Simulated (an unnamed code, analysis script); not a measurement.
# Ba2CoWO6: anisotropy, cost against accuracy, part 2 of 3

Wanted: the easy axis, the anisotropy energy and the orbital moments of Ba2CoWO6, with the cost of each level.

unnamed code; LDA, PAW set soft_1 (files made for PBE).

So far. Step 2 (The collinear state): The run ends ferromagnetic, with a net moment of 3 μB a cell. With one Co atom carrying the moment, parallel order of its images is forced by the cell, not found. Step 3 (Denser mesh): The run ends ferromagnetic, with a net moment of 3 μB a cell, against 3 μB on the first mesh.

## 4. Moments along [001], mesh 6×6×6

Level of this step: unnamed-code DFT on spinors with self-consistent spin-orbit coupling, moments typed along an axis; LDA, PAW set soft_1; PAW set soft_1 (unnamed code).

Spin–orbit coupling ties the moments to the lattice. One self-consistent run is made for each direction, alike in all else, and the energies are subtracted.

File input.yaml:

```yaml
crystal:
  lattice:
    - [0.0, 4.053995, 4.053995]
    - [4.053995, 0.0, 4.053995]
    - [4.053995, 4.053995, 0.0]
  atoms:
    - { symbol: Ba, position: [0.25, 0.25, 0.25] }
    - { symbol: Ba, position: [0.75, 0.75, 0.75] }
    - { symbol: Co, position: [0.0, 0.0, 0.0], spin: 2.5, spin_axis: [0.0, 0.0, 1.0] }
    - { symbol: W, position: [0.5, 0.5, 0.5] }
    - { symbol: O, position: [0.7375, 0.2625, 0.2625] }
    - { symbol: O, position: [0.2625, 0.7375, 0.2625] }
    - { symbol: O, position: [0.2625, 0.7375, 0.7375] }
    - { symbol: O, position: [0.7375, 0.2625, 0.7375] }
    - { symbol: O, position: [0.2625, 0.2625, 0.7375] }
    - { symbol: O, position: [0.7375, 0.7375, 0.2625] }
kpoints:
  mp_grid: { grid: [6, 6, 6] }
hamiltonian:
  xc: lda
  pseudopotentials: { kind: paw_fr, paw: { folder: soft_1 }, xc_functional: pbe }
scf:
  occupations: { method: fermi_dirac, width: 0.05 }
  max_iter: 120
  convergence: { dr2_threshold: 1.0e-08 }
  lower_state_search: "off"
basis:
  ecutwfc: 420.0
magnetization:
  noncollinear: true
  spin_orbit: true
output:
  hubbard: { sites: [{ species: Co, l: d }, { species: W, l: d }] }
```

Command:

```bash
$ dft run input.yaml --threads 1 --pin off --max-ram 2048MiB --backend cpu --events-out ev --progress --plain --runs-dir out
```

Numbers of over 12 decimals in the logs are rounded to 6 here.

The program printed:

```text
[...]
Crystal: 10 atoms, lattice volume = 133.254 Å³
Basis set: ecut = 420 eV, 2637 PW (Γ)
Bands: 108, of which v1, the nominal top of the filled ones, is band 87 counted from 1 (86 counted from 0)
Symmetry: 8 space group operations + 8 with time reversal
[...]
k-points: 30 of 216 (time reversal used)
Projection manifold: j_resolved (fully-relativistic pseudo-atomic orbitals)
[...]
Starting moments: Σ|m| = 2.5 μB on 1 of 10 sites
[...]
SCF iter   1: F=—  HF=-30141.365960 eV  |F-HF|=—  |Δ(HF+E_count)|=         —  Δρ=2.76e-1  dr2=1.22e2  dr2_m=8.28e0  ethr=3.10e-3  |M|=5.20e-1 ∫|m|=5.62e-1 μB  |m|>n=0.0e0 m-floor=0.0e0 τ_xc=0.0e0  β_m=0.30  ⟨swp⟩=7.7  Hψ=17104  notcnv=0  defer=247
[...]
spin=Noncollinear: Kerker preconditioning applied to the charge; magnetization (m_x, m_y, m_z) channels mix plain (no charge-response kernel on spin).
SCF iter   2: F=—  HF=-30131.662736 eV  |F-HF|=—  |Δ(HF+E_count)|=    9.70e0  Δρ=1.14e-1  dr2=1.87e1  dr2_m=1.78e-1  ethr=3.10e-3  |M|=2.07e0 ∫|m|=2.17e0 μB  |m|>n=0.0e0 m-floor=0.0e0 τ_xc=4.6e-21  β_m=1.00  ⟨swp⟩=3.9  Hψ=7165  notcnv=0  defer=396
[...]
SCF iter   7: F=—  HF=-30126.126058 eV  |F-HF|=—  |Δ(HF+E_count)|=   3.00e-2  Δρ=6.63e-3  dr2=6.74e-2  dr2_m=2.76e-3  ethr=8.03e-4  |M|=2.99e0 ∫|m|=3.13e0 μB  |m|>n=0.0e0 m-floor=0.0e0 τ_xc=3.3e-19  β_m=0.30  ⟨swp⟩=2.1  Hψ=4436  notcnv=0  defer=360
[...]
spin-set hold released at iteration 7 (site moments contracting): the magnetisation degrees of freedom join the quasi-Newton model from the next iteration; the mixer history was flushed
SCF iter   8: F=—  HF=-30126.192712 eV  |F-HF|=—  |Δ(HF+E_count)|=   6.67e-2  Δρ=4.52e-3  dr2=1.82e-2  dr2_m=4.80e-3  ethr=7.74e-5  |M|=2.99e0 ∫|m|=3.12e0 μB  |m|>n=0.0e0 m-floor=0.0e0 τ_xc=2.2e-19  β_m=0.51  ⟨swp⟩=2.0  Hψ=6568  notcnv=0  defer=360
[...]
SCF iter  18: F=-30126.267562 eV  HF=-30126.267562 eV  |F-HF|=2.91e-11  |Δ(HF+E_count)|=   1.75e-9  Δρ=7.31e-7  dr2=7.01e-10  dr2_m=1.03e-10  ethr=1.15e-11  |M|=2.99e0 ∫|m|=3.15e0 μB  |m|>n=0.0e0 m-floor=0.0e0 τ_xc=2.1e-19  ⟨swp⟩=15.1  Hψ=14567  notcnv=0
SCF 1 converged in 18 iterations: F = -30126.267562 eV  dr2 = 7.01e-10
[...]
SCF converged after 18 iterations
Magnetization: |M| = 2.9913 μB,  M = (+0.0000, +0.0000, +2.9913) μB
Absolute magnetization: 3.1562 μB (∫|m|, with the PAW one-centre terms)
  site 0: m = (+0.0000, +0.0000, -0.0037) μB, |m| = 0.0037 μB  (R = 1.18 Å)
  site 1: m = (-0.0000, -0.0000, -0.0037) μB, |m| = 0.0037 μB  (R = 1.18 Å)
  site 2: m = (-0.0000, -0.0000, +2.4924) μB, |m| = 2.4924 μB  (R = 0.88 Å)
  site 3: m = (-0.0000, +0.0000, -0.0111) μB, |m| = 0.0111 μB  (R = 0.79 Å)
  site 4: m = (+0.0000, +0.0000, +0.0720) μB, |m| = 0.0720 μB  (R = 0.79 Å)
  site 5: m = (+0.0000, -0.0000, +0.0720) μB, |m| = 0.0720 μB  (R = 0.79 Å)
  site 6: m = (-0.0000, +0.0000, +0.0720) μB, |m| = 0.0720 μB  (R = 0.79 Å)
  site 7: m = (+0.0000, -0.0000, +0.0720) μB, |m| = 0.0720 μB  (R = 0.79 Å)
  site 8: m = (-0.0000, +0.0000, +0.0722) μB, |m| = 0.0722 μB  (R = 0.79 Å)
  site 9: m = (+0.0000, +0.0000, +0.0722) μB, |m| = 0.0722 μB  (R = 0.79 Å)
Free energy (F): -30126.267562 eV
[...]
Internal energy: -30126.222317 eV  (E = F + TS)
E sigma→0 (E₀):  -30126.244939 eV
Entropy (-TS):   -0.045245 eV (-4.525 meV/atom)
Fermi energy:    11.691244 eV
[...]
--- Band table (eV; the first three rows and the last of 30) ---
  k-point 0: bands = [... 83 lower, 9.9679, 9.9724, 10.9502, 10.9835, 11.0383, 12.5120, 12.5253, 13.5002, ... 17 higher]
  k-point 1: bands = [... 83 lower, 10.3745, 10.4087, 11.1282, 11.1806, 11.2293, 12.7148, 12.7309, 13.4937, ... 17 higher]
  k-point 2: bands = [... 83 lower, 10.9003, 10.9625, 11.4394, 11.4991, 11.5373, 13.1021, 13.1356, 13.4358, ... 17 higher]
  k-point 29: bands = [... 83 lower, 10.1569, 10.2159, 11.0168, 11.8314, 11.8971, 12.5266, 12.7625, 13.2134, ... 17 higher]
--- Occupation matrices: 2 shells (Löwdin-built; ε = 2.00e-2, provisional) ---
  Co2 d_3D: site group Oh (m-3m)
  Co2 d_3D spinor Tr n = 7.3760  λ = 0.196 0.197 0.618 0.682 0.728 0.990 0.990 0.990 0.992 0.992  [2× z2 0.50 (Eg 1.00) G3/2g(1.00) | xz 0.50 (T2g 1.00) E5/2g(0.68) | xy 1.00 (T2g 1.00) G3/2g(0.65) | xz 0.50 (T2g 1.00) G3/2g(1.00) | 5× xz 0.20 (T2g 0.60) G3/2g(0.81)]
  W3 d_5D: site group Oh (m-3m)
  W3 d_5D spinor Tr n = 3.9340  λ = 0.368 0.372 0.374 0.381 0.390 0.391 0.400 0.415 0.418 0.425  [10× z2 0.20 (T2g 0.60) G3/2g(0.80)]
  Tr n, λ and their labels are of the run-group-symmetrised matrices; stabiliser: 16 of 96 elements of G0×{1,Θ} (closed), max defect 3.0e-15 at τ = 4.2e-3
```

Elapsed: 6 min, on 1 thread of Arm Neoverse V1, shared host; peak memory 1.2 GiB.

It ends ferromagnetic, with 2.49 μB on the largest site. The orbital moment of Co no. 3 has a size of 0.24 μB.

Orbital moment of the d or f shell by atom:

```csv
atom,x (μB),y (μB),z (μB),size
Co3,0.000,0.000,0.242,0.242
W4,0.000,0.000,0.007,0.007
```

## 5. Moments along [110], mesh 6×6×6

input.yaml, as its differences from that of step 4:

```diff
@@ -8,3 +8,3 @@
     - { symbol: Ba, position: [0.75, 0.75, 0.75] }
-    - { symbol: Co, position: [0.0, 0.0, 0.0], spin: 2.5, spin_axis: [0.0, 0.0, 1.0] }
+    - { symbol: Co, position: [0.0, 0.0, 0.0], spin: 2.5, spin_axis: [0.707107, 0.707107, 0.0] }
     - { symbol: W, position: [0.5, 0.5, 0.5] }
```

The program printed:

```text
[...]
Crystal: 10 atoms, lattice volume = 133.254 Å³
Basis set: ecut = 420 eV, 2637 PW (Γ)
Bands: 108, of which v1, the nominal top of the filled ones, is band 87 counted from 1 (86 counted from 0)
Symmetry: 4 space group operations + 4 with time reversal
[...]
k-points: 46 of 216 (time reversal used)
Projection manifold: j_resolved (fully-relativistic pseudo-atomic orbitals)
[...]
--- Occupation matrices: 2 shells (Löwdin-built; ε = 2.00e-2, provisional) ---
  Co2 d_3D: site group Oh (m-3m)
  Co2 d_3D spinor Tr n = 7.3760  λ = 0.196 0.197 0.620 0.678 0.729 0.990 0.990 0.990 0.992 0.992  [2× x2-y2 0.50 (Eg 1.00) G3/2g(1.00) | xy 0.52 (T2g 1.00) E5/2g(0.69) | xz 0.50 (T2g 1.00) G3/2g(0.65) | xy 0.48 (T2g 1.00) G3/2g(1.00) | 5× xy 0.20 (T2g 0.60) G3/2g(0.81)]
  W3 d_5D: site group Oh (m-3m)
[...]
[key lines of the parts left out:]
SCF converged after 18 iterations
Magnetization: |M| = 2.9913 μB,  M = (+2.1152, +2.1152, -0.0000) μB
Free energy (F): -30126.267540 eV
Fermi energy:    11.691244 eV
```

Wall time 9.2 min (1 thread); peak memory 1.4 GiB.

It ends ferromagnetic, with 2.49 μB on the largest site, 0.0224 meV from the first direction. The orbital moment of Co no. 3 has a size of 0.24 μB.

## 6. Moments along [111], mesh 6×6×6

input.yaml, as its differences from that of step 5:

```diff
@@ -8,3 +8,3 @@
     - { symbol: Ba, position: [0.75, 0.75, 0.75] }
-    - { symbol: Co, position: [0.0, 0.0, 0.0], spin: 2.5, spin_axis: [0.707107, 0.707107, 0.0] }
+    - { symbol: Co, position: [0.0, 0.0, 0.0], spin: 2.5, spin_axis: [0.57735, 0.57735, 0.57735] }
     - { symbol: W, position: [0.5, 0.5, 0.5] }
```

The program printed:

```text
[...]
Crystal: 10 atoms, lattice volume = 133.254 Å³
Basis set: ecut = 420 eV, 2637 PW (Γ)
Bands: 108, of which v1, the nominal top of the filled ones, is band 87 counted from 1 (86 counted from 0)
Symmetry: 6 space group operations + 6 with time reversal
[...]
k-points: 32 of 216 (time reversal used)
Projection manifold: j_resolved (fully-relativistic pseudo-atomic orbitals)
[...]
k-point 2: bands = [... 83 lower, 10.9135, 10.9490, 11.4345, 11.5098, 11.5316, 13.1098, 13.1283, 13.4324, ... 17 higher]
  k-point 31: bands = [... 83 lower, 11.0902, 11.2156, 11.6219, 11.6276, 11.6779, 13.2878, 13.3571, 13.3863, ... 17 higher]
--- Occupation matrices: 2 shells (Löwdin-built; ε = 2.00e-2, provisional) ---
  Co2 d_3D: site group Oh (m-3m)
[...]
W3 d_5D: site group Oh (m-3m)
[...]
[key lines of the parts left out:]
SCF converged after 17 iterations
Magnetization: |M| = 2.9913 μB,  M = (+1.7271, +1.7271, +1.7271) μB
Free energy (F): -30126.267532 eV
Fermi energy:    11.691243 eV
```

Run time: 6.5 min. Hardware: 1 thread; peak memory 1.2 GiB.

It ends ferromagnetic, with 2.49 μB on the largest site, 0.0298 meV from the first direction. The orbital moment of Co no. 3 has a size of 0.24 μB.

## 7. Moments along [001], mesh 8×8×8

The anisotropy is a small difference of large sums over k, so the mesh is changed to 8×8×8.

input.yaml, as its differences from that of step 6:

```diff
@@ -8,3 +8,3 @@
     - { symbol: Ba, position: [0.75, 0.75, 0.75] }
-    - { symbol: Co, position: [0.0, 0.0, 0.0], spin: 2.5, spin_axis: [0.57735, 0.57735, 0.57735] }
+    - { symbol: Co, position: [0.0, 0.0, 0.0], spin: 2.5, spin_axis: [0.0, 0.0, 1.0] }
     - { symbol: W, position: [0.5, 0.5, 0.5] }
@@ -17,3 +17,3 @@
 kpoints:
-  mp_grid: { grid: [6, 6, 6] }
+  mp_grid: { grid: [8, 8, 8] }
 hamiltonian:
```

The program printed:

```text
[...]
Crystal: 10 atoms, lattice volume = 133.254 Å³
Basis set: ecut = 420 eV, 2637 PW (Γ)
Bands: 108, of which v1, the nominal top of the filled ones, is band 87 counted from 1 (86 counted from 0)
Symmetry: 8 space group operations + 8 with time reversal
[...]
k-points: 59 of 512 (time reversal used)
Projection manifold: j_resolved (fully-relativistic pseudo-atomic orbitals)
[...]
k-point 2: bands = [... 83 lower, 10.6622, 10.7111, 11.2830, 11.3484, 11.3913, 12.9102, 12.9341, 13.4703, ... 17 higher]
  k-point 58: bands = [... 83 lower, 10.1571, 10.2161, 11.0170, 11.8316, 11.8973, 12.5268, 12.7628, 13.2133, ... 17 higher]
--- Occupation matrices: 2 shells (Löwdin-built; ε = 2.00e-2, provisional) ---
  Co2 d_3D: site group Oh (m-3m)
[...]
W3 d_5D: site group Oh (m-3m)
[...]
[key lines of the parts left out:]
SCF converged after 18 iterations
Magnetization: |M| = 2.9913 μB,  M = (+0.0000, +0.0000, +2.9913) μB
Free energy (F): -30126.267702 eV
Fermi energy:    11.692344 eV
```

It took 12 min on 1 thread; peak memory 1.7 GiB.

It ends ferromagnetic, with 2.49 μB on the largest site. The orbital moment of Co no. 3 has a size of 0.24 μB.

(Part 2 of 3 ends here.)

[Logs and program files are shortened in this print: banners, set-up blocks, solver, clock and traceback lines can be left out without a mark of their own.]

[Logs are printed without paths, hosts, clocks, repeated set-up lines and the standing remarks that a program may print on its own settings, such as how far it seeks lower states.]

[Hosts, paths, dates, database ids (printed as entryN), source tags and the programs' standing remarks are cut or masked in the printed files.]
